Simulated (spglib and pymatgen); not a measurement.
# SmI3: a form to analyse

```yaml
crystal:
  lattice:
    - [11.16611, 0.00000, 0.00000]
    - [-5.58306, 9.67013, 0.00000]
    - [0.00000, 0.00000, 4.07512]
  atoms:
    - { symbol: Sm, position: [0.33333, 0.66667, 0.75000] }
    - { symbol: Sm, position: [0.66667, 0.33333, 0.25000] }
    - { symbol: I, position: [0.21200, 0.42401, 0.25000] }
    - { symbol: I, position: [0.78800, 0.57599, 0.75000] }
    - { symbol: I, position: [0.78800, 0.21200, 0.75000] }
    - { symbol: I, position: [0.21200, 0.78800, 0.25000] }
    - { symbol: I, position: [0.57599, 0.78800, 0.25000] }
    - { symbol: I, position: [0.42401, 0.21200, 0.75000] }
```

Question: Compute the reciprocal basis b1, b2, b3 (a_i·b_j = 2π δ_ij).

Answer: rows in 1/Å:
```
0.5627  0.3249  0.0000
0.0000  0.6498  0.0000
0.0000  0.0000  1.5418
```

Zone volume 0.5637 Å⁻³.

Question: How many irreducible k-points remain of a Γ-centred 3×3×6 mesh, with time reversal?

Answer: 12 of 54.

The structure is the DFT-relaxed one (GGA, GGA+U or r2SCAN) of Materials Project entry mp-863028. Worked out with spglib and pymatgen to 0.01 Å.
